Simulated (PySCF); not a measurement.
Gas-phase reaction: HCN = HNC

Method: PySCF energies plus ideal-gas RRHO corrections (1 bar). Table values come from the NASA 1993 polynomials. † marks an energy on the PBE0/def2-TZVP geometry and frequencies; other levels use their own. CCSD(T) freezes the core. 6-31G* has spherical d functions here. All species are closed-shell singlets. B3LYP is the form with VWN-RPA correlation. CCSD(T) isn't extrapolated to the basis-set limit; its ΔH°(298 K) is 61.0 kJ in def2-SVP and 60.7 kJ in def2-TZVPP. The harmonic model lacks anharmonicity and excited electronic states, which grow with temperature; levels with a mode under 35 cm⁻¹ are left out. The table's entry may be an old estimate for HNC (not checked at source).

log10 K (1 bar standard state):

```
T (K)  table  B3LYP/6-31G*  CCSD(T)/def2-TZVPP†  HF/6-31G*  HF/def2-TZVP†
-----  -----  ------------  -------------------  ---------  -------------
600     -4.9          -5.7                 -5.0       -4.2           -3.4
800     -3.6          -4.2                 -3.7       -3.1           -2.5
1600    -1.6          -1.9                 -1.7       -1.3           -1.1
1800    -1.4          -1.6                 -1.4       -1.1           -0.9
2000    -1.2          -1.4                 -1.2       -1.0           -0.8
```
Ten kJ in ΔG° is worth 0.87 decades in K at 600 K and 0.26 at 2000 K.
